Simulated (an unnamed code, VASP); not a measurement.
**ZnSiMo (ZnSiMo in the AlB2 type) in two plane-wave programs**

Wanted: the spread between two codes on one cell, functional and k mesh. The cell is generated by rule, not measured, and may not be a known phase. The cell is taken from a series of runs on this material, whose earlier steps may have relaxed, scaled, displaced or heated it; both programs get it as it stands.

Main program and level: unnamed code; plane waves, with VASP 6.6.1 beside it; PBE.

The structure was built from a prototype and need not be the compound's stable phase.

## (1) Starting point

Symmetry: P-6m2, No. 187, hexagonal system. Conventional cell: a = 4.282 Å, b = 4.282 Å, c = 2.646 Å, α = 90.00°, β = 90.00°, γ = 120.00°. Mo has 2 Mo at 2.65 Å and 6 Si at 2.80 Å and 6 Zn at 2.80 Å nearest. Nearest to Si lie 3 Zn at 2.47 Å and 2 Si at 2.65 Å and 6 Mo at 2.80 Å. Zn has 3 Si at 2.47 Å and 2 Zn at 2.65 Å and 6 Mo at 2.80 Å nearest. Farther neighbours are not listed.

## (2) the unnamed code: relaxation of cell and atoms, PBE, pair 1

The unnamed code runs on its default PAW (the set named soft_2) files.

The relaxed volume is the usual yardstick between codes: in a stiff, nearly cubic crystal its relative difference is about their pressure difference at one cell divided by the bulk modulus.

Input file input.yaml:

```yaml
crystal:
  lattice:
    - [4.2815687358, 0.0, 0.0]
    - [-2.1407843679, 3.7079472932, 0.0]
    - [0.0, 0.0, 2.6455509893]
  atoms:
    - { symbol: Mo, position: [0.0, 0.0, 0.0] }
    - { symbol: Si, position: [0.3333333333, 0.6666666667, 0.5] }
    - { symbol: Zn, position: [0.6666666667, 0.3333333333, 0.5] }
kpoints:
  mp_grid: { grid: [9, 9, 12] }
hamiltonian:
  xc: pbe
scf:
  occupations: { method: gaussian, width: 0.1 }
output:
  forces: true
  stress: true
  eigenvalues: true
relax:
  adjacent_minimum: "off"
  f_tol: 0.005
  max_steps: 80
  cell: { stress_tol: 0.05 }
```

On the command line:

```
dft run input.yaml --threads 4 --pin off --max-ram 10240MiB --backend cpu --events-out ev --progress --plain --runs-dir out
```

Numbers of over 12 decimals in the logs are rounded to 6 here.

Log:

```text
Engine: dft, aarch64-unknown-linux-gnu
Pseudopotentials: kind: paw
Pseudopotential: Mo, paw, valence charge 14, recommended cutoff 420 eV (normal), Mo.paw
Pseudopotential: Si, paw, valence charge 4, recommended cutoff 420 eV (normal), Si.paw
Pseudopotential: Zn, paw, valence charge 12, recommended cutoff 420 eV (normal), Zn.paw
Functional definition: PBE
  parameter kappa = 0.804
  parameter beta = 0.066725
  exchange = pbe_x(kappa = kappa, mu = beta*pi^2/3)
  correlation = pbe_c(beta = beta)
Crystal: 3 atoms, lattice volume = 42.000 Å³
Basis set: ecut = 420 eV, 795 PW (Γ), exchange–correlation on 60×60×36 points (8 copies of the dense FFT grid, shifted against one another)
Bands: 19, of which v1, the nominal top of the filled ones, is band 15 counted from 1 (14 counted from 0)
Symmetry: 12 space group operations
Space group: P-6m2 (ITA 187), of the structure as read, at distance tolerance 3.5e-5 Å
k-points: 84 of 972 (time reversal used)
Non-local potential: Mo, projectors of the file, l = 0: 3, l = 1: 2, l = 2: 2, l = 3: 1
Non-local potential: Si, projectors of the file, l = 0: 2, l = 1: 2, l = 2: 2
Non-local potential: Zn, projectors of the file, l = 0: 2, l = 1: 2, l = 2: 3, l = 3: 1
PAW form: soft (Blöchl's): semilocal exchange-correlation on the pseudo side does not see the compensation charge
PAW one-centre angular grid: Mo, 590 points (default); XC on 64 Gauss nodes
PAW one-centre angular grid: Si, 110 points (default); XC on 64 Gauss nodes
PAW one-centre angular grid: Zn, 590 points (default); XC on 64 Gauss nodes
Initial density: superposition of atomic densities (neutral atoms: chi_scale 0, normalization atom), corrected by the library's trained network
Initial wavefunctions: pseudopotential atomic-orbital guess
Functional: x = pbe(κ = 0.804, μ = 0.219515), c = pbe(β = 0.066725)
SCF iter   1: F=—  HF=-8910.669328 eV  |F-HF|=—  |Δ(HF+E_count)|=         —  Δρ=1.08e-2  dr2=5.52e-2  ethr=1.77e-3  ⟨swp⟩=5.0  Hψ=7752  notcnv=0
preconditioner: auto → none  [metal: Δε(μ)=0.015 eV  Ē_g=8.263 eV  σ=0.100 eV  W_gap=0.08  n_scr=8 (ndim 8)  ℏωp=26.9 eV  f_vac=0.000  D(μ)=1.62/eV (n_scr^D=8)  sad-step TF]
SCF iter   2: F=—  HF=-8910.660398 eV  |F-HF|=—  |Δ(HF+E_count)|=   8.93e-3  Δρ=5.53e-3  dr2=2.03e-2  ethr=1.84e-4  ⟨swp⟩=1.0  Hψ=2268  notcnv=0
SCF iter   3: F=—  HF=-8910.656349 eV  |F-HF|=—  |Δ(HF+E_count)|=   4.05e-3  Δρ=7.43e-4  dr2=2.08e-4  ethr=6.75e-5  ⟨swp⟩=2.1  Hψ=1928  notcnv=0
SCF iter   4: F=—  HF=-8910.656320 eV  |F-HF|=—  |Δ(HF+E_count)|=   2.92e-5  Δρ=3.29e-4  dr2=3.44e-5  ethr=6.92e-7  ⟨swp⟩=2.0  Hψ=2607  notcnv=0
SCF iter   5: F=—  HF=-8910.656297 eV  |F-HF|=—  |Δ(HF+E_count)|=   2.30e-5  Δρ=1.46e-4  dr2=5.92e-6  ethr=1.15e-7  ⟨swp⟩=2.0  Hψ=2457  notcnv=0
SCF iter   6: F=—  HF=-8910.656295 eV  |F-HF|=—  |Δ(HF+E_count)|=   1.71e-6  Δρ=4.93e-5  dr2=6.87e-7  ethr=1.97e-8  ⟨swp⟩=2.0  Hψ=2047  notcnv=0
SCF iter   7: F=-8910.656295 eV  HF=-8910.656295 eV  |F-HF|=2.43e-8  |Δ(HF+E_count)|=   1.48e-7  Δρ=1.04e-5  dr2=2.08e-8  ethr=3.33e-10  ⟨swp⟩=5.1  Hψ=6302  notcnv=0
SCF 1 converged in 7 iterations: F = -8910.656295 eV  dr2 = 2.08e-8
  greatest PAW one-centre occupation: 0.998 electrons in one spin orbital (limit 2), on the Mo atom at site 0 (counted from 0), in its partial waves of l = 0
relax step   1: F+E_penalty+E_count = -8910.65629516 eV  Δ(F+E_penalty+E_count) = +0.000e0 eV  max|allowed force component| = 9.021e-17 eV/Å  Δτ_max = 0.0000 Å  P = +0.225 GPa  Ω = 42.000 Å³  (7 SCF iters, dr2 threshold 1.00e-7 eV, accepted)
[...]
relax step   3: F+E_penalty+E_count = -8910.65631762 eV  Δ(F+E_penalty+E_count) = -8.647e-6 eV  max|allowed force component| = 1.488e-16 eV/Å  Δτ_max = 0.0000 Å  P = -0.010 GPa  Ω = 42.061 Å³  energy of the carried Pulay correction = -3.133e-5 eV  (6 SCF iters, dr2 threshold 3.74e-8 eV, accepted)
[...]
relax step   4: F+E_penalty+E_count = -8910.65631978 eV  Δ(F+E_penalty+E_count) = -2.168e-6 eV  max|allowed force component| = 1.796e-16 eV/Å  Δτ_max = 0.0000 Å  P = +0.000 GPa  Ω = 42.060 Å³  energy of the carried Pulay correction = -3.119e-5 eV  (6 SCF iters, dr2 threshold 6.94e-9 eV, accepted)
[...]
relax step   5: F+E_penalty+E_count = -8910.65634971 eV  Δ(F+E_penalty+E_count) = -2.992e-5 eV  max|allowed force component| = 1.318e-16 eV/Å  Δτ_max = 0.0000 Å  P = +0.001 GPa  Ω = 42.060 Å³  stress off target by 8.61e-4 GPa  SCF on the basis re-selected at this cell (its energy is not comparable with the rows above)  (9 SCF iters)
basis re-selected at this cell: Δ(F+E_penalty+E_count) = -2.992e-5 eV, ΔP = +0.000 GPa vs the last step (what re-selecting the basis moved, of the pressure what is left beyond the Pulay correction that the steps carried, after the strain that the cell walked since its last selection, with what the two solves' SCF thresholds leave and, on support functions, any second-order correction that the steps lacked; it is no m [...]
SCF converged after 9 iterations
Free energy (F): -8910.656350 eV
Harris-Foulkes:  -8910.656350 eV  (|F-HF|=0.00e0)
Internal energy: -8910.647388 eV  (E = F + TS)
E sigma→0 (E₀):  -8910.651869 eV
Entropy (-TS):   -0.008962 eV (-2.987 meV/atom)
Fermi energy:    15.858101 eV
--- Per-component energies (eV) ---
  E_band       = 12.816466
  E_kinetic    = 617.280625
  E_local      = -2625.643173  (includes V_loc(G=0)·N_el)
  E_nonlocal   = 776.993892
  E_hartree    = 1055.358107
  E_xc         = -378.862010
  E_vxc        = -331.836539  (∫ρ·V_xc dr)
  E_paw        = -5536.926618  (= ΣΔE_a)
  E_vpaw       = -534.694225  (= ΣTr[D̂ρ^β])
  E_aug_tail   = -0.000327  (compensation charges beyond the density's cutoff)
  E_ewald      = -2818.847883
  E_smearing   = -0.008962  (= −TS)
  E_closure    = -0.000000  (closes the sum)
  Σ components = -8910.656350   (vs F -8910.656350, Δ=0.00e0)
--- Forces (eV/Å), atoms counted from 1 ---
  atom   1  Mo     0.00000000    -0.00000000     0.00000000
  atom   2  Si     0.00000000    -0.00000000     0.00000000
  atom   3  Zn    -0.00000000    -0.00000000     0.00000000
  max |Σ_I F_I| component: 2.71e-16 eV/Å
--- Stress (GPa, compression-positive) ---
        0.000861       0.000000       0.000000
        0.000000       0.000861       0.000000
        0.000000       0.000000       0.000125
  P = ⅓ Tr σ = 0.0006 GPa (0.006 kbar)
--- Band table (eV; the first three rows and the last of 84) ---
  k-point 0: bands = [... 11 lower, 11.2120, 12.1278, 14.1525, 17.0603, 17.0603, 17.6382, 17.6382, 20.2518]
  k-point 1: bands = [... 11 lower, 11.3625, 12.4134, 14.2715, 16.1129, 16.1129, 18.5793, 18.5793, 20.1941]
  k-point 2: bands = [... 11 lower, 11.7917, 13.1364, 14.6311, 14.9939, 14.9939, 19.0403, 19.5849, 19.5849]
  k-point 83: bands = [... 11 lower, 11.1582, 13.4107, 13.8066, 15.8865, 16.3499, 16.8689, 17.2391, 17.9229]
--- Relaxed structure (4 steps of the walk, 4 accepted, 1 SCFs on fresh bases) ---
  F+E_penalty+E_count = -8910.65634971 eV   max|allowed force component| = 1.318e-16 eV/Å   (the final SCF, on the basis selected at the relaxed cell)
  cell:  # Å, volume = 42.0602 Å³
    - [4.285149, 0, 0.0]
    - [-2.142574, 3.711048, 0.0]
    - [0.0, 0.0, 2.644900]
  atoms:
    - { symbol: Mo, position: [0, 0, 0.0] }
    - { symbol: Si, position: [0.333333, 0.666667, 0.500000] }
    - { symbol: Zn, position: [0.666667, 0.333333, 0.500000] }
```

Elapsed: 10 s, on 4 threads of Arm Neoverse V2, shared host; peak memory 0.44 GiB.

Reading the cycles: dr2 is the Hartree energy of the density residual (eV), the measure of convergence; HF is the Harris–Foulkes estimate of the energy, which meets the free energy F at convergence.

## (3) VASP: relaxation of cell and atoms, PBE, pair 1

The same cell, functional, mesh and smearing now go to VASP, with its own data sets.

Lines of VASP's logs that name or quote its potential files are left out.

Input file INCAR:

```
SYSTEM = ZnSiMo
PREC = Accurate
ENCUT = 500
EDIFF = 1E-07
NELM = 120
ISMEAR = 0
SIGMA = 0.1
LREAL = .FALSE.
ALGO = Normal
GGA = PE
NBANDS = 21
LASPH = .TRUE.
LORBIT = 11
LWAVE = .FALSE.
LCHARG = .FALSE.
ISIF = 3
IBRION = 2
NSW = 80
EDIFFG = -0.005
GGA_COMPAT = .FALSE.
NELMIN = 4
KPAR = 2
```

Input file POSCAR:

```
ZnSiMo
1.0
    4.2815690000      0.0000000000      0.0000000000
   -2.1407840000      3.7079470000      0.0000000000
    0.0000000000      0.0000000000      2.6455510000
Mo Si Zn
1 1 1
Direct
    0.0000000000      0.0000000000      0.0000000000
    0.3333333004      0.6666667566      0.4999998110
    0.6666664660      0.3333332434      0.4999998110
```

Input file KPOINTS:

```
Automatic mesh
0
Gamma
9 9 12
0 0 0
```

The projector-augmented-wave data sets are Mo_sv, Si and Zn (PBE family, release 64).

On the command line:

```
mpirun -np 2 vasp_std
```

Log:

```text
[banner, memory and clock lines left out]
running    2 mpi-ranks, on    1 nodes
 distrk:  each k-point on    1 cores,    2 groups
 distr:  one band on    1 cores,    1 groups

 POSCAR found type information on POSCAR MoSiZn
 POSCAR found :  3 types and       3 ions
 LDA part: xc-table for (Slater+PW92), standard interpolation
 POSCAR, INCAR and KPOINTS ok, starting setup
 FFT: planning ... GRIDC
 FFT: planning ... GRID_SOFT
 FFT: planning ... GRID
 WAVECAR not read
 entering main loop
       N       E                     dE             d eps       ncg     rms          rms(c)
DAV:   1     0.221425720865E+03    0.22143E+03   -0.14683E+04  3560   0.171E+03
DAV:   2    -0.722435255981E+01   -0.22865E+03   -0.21983E+03  3658   0.408E+02
DAV:   3    -0.180311397027E+02   -0.10807E+02   -0.10411E+02  4233   0.902E+01
DAV:   4    -0.181964534091E+02   -0.16531E+00   -0.16498E+00  3864   0.101E+01
DAV:   5    -0.181984778196E+02   -0.20244E-02   -0.20241E-02  4095   0.122E+00    0.153E+01
DAV:   6    -0.173665931846E+02    0.83188E+00   -0.37614E+00  4302   0.387E+01    0.595E+00
DAV:   7    -0.172802526757E+02    0.86341E-01   -0.38106E-01  3938   0.654E+00    0.346E+00
DAV:   8    -0.172528155615E+02    0.27437E-01   -0.71035E-02  3993   0.308E+00    0.486E-01
DAV:   9    -0.172498972836E+02    0.29183E-02   -0.93760E-03  4281   0.220E+00    0.310E-01
DAV:  10    -0.172496580457E+02    0.23924E-03   -0.10167E-03  5107   0.344E-01    0.121E-01
DAV:  11    -0.172496453102E+02    0.12736E-04   -0.19447E-04  4130   0.229E-01    0.259E-02
DAV:  12    -0.172496448297E+02    0.48046E-06   -0.10818E-05  4810   0.555E-02    0.872E-03
DAV:  13    -0.172496446373E+02    0.19242E-06   -0.76401E-07  3986   0.807E-03    0.295E-03
DAV:  14    -0.172496443923E+02    0.24504E-06   -0.73043E-08  2283   0.382E-03    0.511E-04
DAV:  15    -0.172496443811E+02    0.11197E-07   -0.17551E-08  1954   0.124E-03
   1 F= -.17249644E+02 E0= -.17245203E+02  d E =-.172496E+02
[...]
2 F= -.17249561E+02 E0= -.17245013E+02  d E =0.829648E-04
[...]
3 F= -.17249965E+02 E0= -.17245472E+02  d E =-.320935E-03
[...]
4 F= -.17249965E+02 E0= -.17245471E+02  d E =-.320942E-03
[...]
5 F= -.17249998E+02 E0= -.17245482E+02  d E =-.323418E-04
 trial-energy change:   -0.000032  1 .order   -0.000033   -0.000050   -0.000015
 step:   1.2889(harm=  1.2889)  dis= 0.00000  next Energy=   -17.250001 (dE=-0.359E-04)
 bond charge predicted
       N       E                     dE             d eps       ncg     rms          rms(c)
DAV:   1    -0.172500403938E+02   -0.42703E-04   -0.12616E-03  3633   0.307E-01    0.381E-02
DAV:   2    -0.172500109169E+02    0.29477E-04   -0.44424E-05  3936   0.667E-02    0.198E-02
DAV:   3    -0.172500026989E+02    0.82180E-05   -0.11880E-05  3945   0.331E-02    0.832E-03
DAV:   4    -0.172500014908E+02    0.12081E-05   -0.27873E-06  4530   0.201E-02    0.309E-03
DAV:   5    -0.172500013612E+02    0.12965E-06   -0.29366E-07  3376   0.740E-03    0.126E-03
DAV:   6    -0.172500013246E+02    0.36606E-07   -0.45829E-08  1825   0.303E-03
   6 F= -.17250001E+02 E0= -.17245477E+02  d E =-.360019E-04
 curvature:  -0.68 expect dE=-0.296E-07 dE for cont linesearch -0.142E-07
 trial: gam=-0.01323 g(F)=  0.133E-41 g(S)=  0.438E-07 ort = 0.111E-05 (trialstep = 0.974E+00)
 search vector abs. value=  0.248E-07
 reached required accuracy - stopping structural energy minimisation
```

Hardware: 2 MPI ranks of Intel Xeon 6975P-C (Granite Rapids), shared host.

Parts of OUTCAR (step 3):

```text
ion  position               nearest neighbor table
   1  0.000  0.000  0.000-   2 2.80   3 2.80   2 2.80   3 2.80   2 2.80   3 2.80   3 2.80   2 2.80
                             2 2.80   3 2.80   3 2.80   2 2.80
   2  0.333  0.667  0.500-   3 2.47   3 2.47   3 2.47   1 2.80   1 2.80   1 2.80   1 2.80   1 2.80
                             1 2.80
   3  0.667  0.333  0.500-   2 2.47   2 2.47   2 2.47   1 2.80   1 2.80   1 2.80   1 2.80   1 2.80
                             1 2.80

  LATTYP: Found a hexagonal cell.
 ALAT       =     4.2815690000
 C/A-ratio  =     0.6178928799

 Subroutine GETGRP returns: Found 12 space group operations
 (whereof 12 operations were pure point group operations)

The static configuration has the point symmetry D_3h.

 Found     84 irreducible k-points:

   k-points           NKPTS =     84   k-points in BZ     NKDIM =     84   number of bands    NBANDS=     21

   dimension x,y,z NGX =    32 NGY =   32 NGZ =   20
   dimension x,y,z NGXF=    64 NGYF=   64 NGZF=   40

   ENCUT  =  500.0 eV  36.75 Ry    6.06 a.u.   7.81  7.81  4.82*2*pi/ulx,y,z

   NELECT =      30.0000    total number of electrons

 k-points in reciprocal lattice and weights: Automatic mesh
   0.00000000  0.00000000  0.00000000       0.001
   0.11111111 -0.00000000  0.00000000       0.006
   0.22222222 -0.00000000  0.00000000       0.006
   0.33333333 -0.00000000  0.00000000       0.006
   0.44444444 -0.00000000  0.00000000       0.006
   0.11111111  0.11111111  0.00000000       0.006
   0.22222222  0.11111111  0.00000000       0.012
   0.33333333  0.11111111  0.00000000       0.012
   0.44444444  0.11111111  0.00000000       0.006
[...]
0.33333333  0.22222222  0.50000000       0.012
   0.33333333  0.33333333  0.50000000       0.002

 average (electrostatic) potential at core
       1 -72.0799       2 -80.6601       3 -30.6951

 E-fermi :   9.5933

 k-point     1 :       0.0000    0.0000    0.0000
  band No.  band energies     occupation
    ...
     10       1.9980      2.00000
     11       4.9515      2.00000
     12       4.9515      2.00000
     13       5.8639      2.00000
     14       7.8727      2.00000
     15      10.7872      0.00000
     16      10.7872      0.00000
     17      11.3771      0.00000
     18      11.3771      0.00000
     19      13.9731      0.00000
    ...

 k-point     2 :       0.1111   -0.0000    0.0000
  band No.  band energies     occupation
    ...
     10       1.9979      2.00000
     11       4.4100      2.00000
     12       5.0166      2.00000
     13       5.9260      2.00000
     14       8.5467      2.00000
     15      10.1283      0.00000
     16      10.4257      0.00000
     17      11.3138      0.00000
     18      11.3727      0.00000
     19      14.3927      0.00000
    ...

 k-point     3 :       0.2222   -0.0000    0.0000
  band No.  band energies     occupation
    ...
     10       1.9974      2.00000
     11       3.5036      2.00000
     12       5.2055      2.00000
     13       5.9001      2.00000
     14       8.9526      2.00000
     15       9.6759      0.24302
     16      10.0511      0.00000
     17      11.1686      0.00000
     18      11.3616      0.00000
     19      14.9326      0.00000
    ...

  Total        0.0011594      0.0011594     -0.0001834      0.0000000      0.0000000      0.0000000
  in kB        0.0440545      0.0440545     -0.0069690      0.0000000      0.0000000      0.0000000
  external PRESSURE =       0.0270467 kB  Pullay stress =       0.0000000 kB

  energy-cutoff  :      500.00
  volume of cell :       42.16
      direct lattice vectors                 reciprocal lattice vectors
     4.289966824  0.000000001 -0.000000000     0.233102036  0.134581511  0.000000000
    -2.144982910  3.715219725 -0.000000000    -0.000000000  0.269163084  0.000000000
    -0.000000000 -0.000000000  2.645526666     0.000000000  0.000000000  0.377996568

 POSITION                                       TOTAL-FORCE (eV/Angst)
 -----------------------------------------------------------------------------------
     -0.00000      0.00000     -0.00000        -0.000000     -0.000000      0.000000
      0.00000      2.47681      1.32276         0.000000     -0.000000      0.000000
      2.14498      1.23841      1.32276         0.000000      0.000000      0.000000
 -----------------------------------------------------------------------------------
    total drift:                                0.000061      0.000100      0.000079

  FREE ENERGIE OF THE ION-ELECTRON SYSTEM (eV)
  ---------------------------------------------------
  free  energy   TOTEN  =       -17.2500013246 eV

  energy  without entropy=      -17.2409526003  energy(sigma->0) =      -17.24547696

 reached required accuracy - stopping structural energy minimisation

 total charge
# of ion       s       p       d       tot
------------------------------------------
    1        2.279   6.151   4.063  12.493
    2        0.721   0.840   0.000   1.561
    3        0.600   0.640   9.740  10.980
--------------------------------------------------
tot          3.600   7.630  13.803  25.033

[... 3 further parts left out ...]
```

CONTCAR:

```
ZnSiMo
   1.00000000000000
     4.2899668242270392    0.0000000011334240   -0.0000000000000000
    -2.1449829101512510    3.7152197254767190   -0.0000000000000000
    -0.0000000000000000   -0.0000000000000000    2.6455266656339265
  Mo              Si              Zn
     1     1     1
Direct
     0.0000000000000000    0.0000000000000000    0.0000000000000000
     0.3333333003999996    0.6666667566000015    0.4999998110000021
     0.6666664660000023    0.3333332433999985    0.4999998110000021
```

## (4) Differences

Known differences besides the potentials themselves: the cutoff is 420 eV in the unnamed code and 500 eV in VASP; the unnamed code adds a Pulay correction to the stress that steers its cell, VASP none. Total energies have different zeros and are not compared.

Both answers:

| quantity | unnamed code | VASP | difference |
| --- | --- | --- | --- |
| volume (Å³) | 42.06 | 42.16 | -0.25 % |
| edge a after relaxation, in the typed setting (Å) | 4.285 | 4.290 | -0.11 % |
| edge c after relaxation, in the typed setting (Å) | 2.645 | 2.646 | -0.02 % |

## (5) the unnamed code: relaxation of cell and atoms, PBE, pair 2

The relaxed volume is the usual yardstick between codes: in a stiff, nearly cubic crystal its relative difference is about their pressure difference at one cell divided by the bulk modulus.

The cell is taken from a series of runs on this material, whose earlier steps may have relaxed, scaled, displaced or heated it; both programs get it as it stands.

input.yaml, the sections that differ from step 2:

```yaml
crystal:
  lattice:
    - [4.2851485595, 0.0, 0.0]
    - [-2.1425742797, 3.7110475115, 0.0]
    - [0.0, 0.0, 2.6449000215]
  atoms:
    - { symbol: Mo, position: [0.0, 0.0, 0.0] }
    - { symbol: Si, position: [0.3333333333, 0.6666666667, 0.5] }
    - { symbol: Zn, position: [0.6666666667, 0.3333333333, 0.5] }
scf:
  occupations: { method: methfessel_paxton, width: 0.2 }
relax:
  adjacent_minimum: "off"
  f_tol: 0.001
  max_steps: 60
  cell: { stress_tol: 0.01 }
# kpoints, hamiltonian, output: as in step 2
```

On the command line:

```
dft run input.yaml --threads 4 --pin off --max-ram 10240MiB --backend cpu --events-out ev --progress --plain --runs-dir out
```

Log:

```text
[...]
Crystal: 3 atoms, lattice volume = 42.060 Å³
Basis set: ecut = 420 eV, 795 PW (Γ), exchange–correlation on 60×60×36 points (8 copies of the dense FFT grid, shifted against one another)
Bands: 19, of which v1, the nominal top of the filled ones, is band 15 counted from 1 (14 counted from 0)
Symmetry: 12 space group operations
[...]
k-points: 84 of 972 (time reversal used)
[...]
--- Relaxed structure (4 steps of the walk, 4 accepted, 1 SCFs on fresh bases) ---
[...]
cell:  # Å, volume = 42.0627 Å³
    - [4.286480, -2.8876431272029766e-11, 0]
    - [-2.143240, 3.712200, 0]
    - [0, 0, 2.643410]
  atoms:
    - { symbol: Mo, position: [0, 0, 0] }
    - { symbol: Si, position: [0.333333, 0.666667, 0.5] }
    - { symbol: Zn, position: [0.666667, 0.333333, 0.5] }
[key lines of the parts left out:]
SCF converged after 5 iterations
Free energy (F): -8910.652733 eV
Fermi energy:    15.855423 eV
P = ⅓ Tr σ = 0.0002 GPa (0.002 kbar)
```

The job ended after 8.9 s (4 threads of Arm Neoverse V2, shared host; peak memory 0.43 GiB).

(Part 1 of 2 ends here.)

[Lines on the potential files, build, host, timing and source positions are cut from VASP's logs without a mark.]

[Logs are printed without paths, hosts, clocks, repeated set-up lines and the standing remarks that a program may print on its own settings, such as how far it seeks lower states.]

[Hosts, paths, dates, database ids (printed as entryN), source tags and the programs' standing remarks are cut or masked in the printed files.]

[VASP runs that did not converge can be left out without a line of their own.]
